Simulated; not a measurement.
BiCl₂, SMILES [Cl][Bi][Cl], multiplicity 2.

Geometry: B3LYP-D3(BJ)/def2-TZVP. The spin state was assumed, not searched. The isomer is the one that the SMILES or the coordinates give; other isomers of the formula were not compared. The def2 effective core potentials stand for the cores of Bi; spin–orbit coupling is left out.

Two levels are set side by side: PBE/def2-TZVPD and PBE0/def2-TZVPD. Energy differences of separate SCF runs at the same geometry; the states with an electron removed or added have multiplicity 1 and 1. Differences are taken from unrounded values.

| quantity | PBE0 | PBE | PBE minus PBE0 |
|---|---|---|---|
| vertical ionisation energy (eV) | 8.36 | 8.07 | -0.30 |
| vertical electron affinity (eV) | 1.66 | 1.57 | -0.09 |
